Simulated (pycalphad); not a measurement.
**Phase fractions of Al-2.433Cu-0.4479Fe (wt.%)**

Source of the numbers: pycalphad with the COST 507 light-alloy database (1999); pressure 1 atm. These are 1990s assessments: newer ones move some temperatures and phases. Not assessed as a whole: an extrapolation from subsystems, which can miss ternary compounds. Amounts are mole fractions of atoms.

```tsv
T (°C)	liquid	fcc	AL13FE4	ALCU_THETA
677	1.000	-	-	-
627	0.123	0.870	0.007	-
577	-	0.991	0.009	-
527	-	0.991	0.009	-
477	-	0.991	0.009	-
427	-	0.984	0.009	0.007
377	-	0.974	0.009	0.017
327	-	0.967	0.009	0.023
277	-	0.963	0.009	0.027
227	-	0.961	0.009	0.030
```

Database names, with the compositions (at.%) that they take in these runs: AL13FE4: Al 76 Fe 24; ALCU_THETA: Al 67 Cu 32.
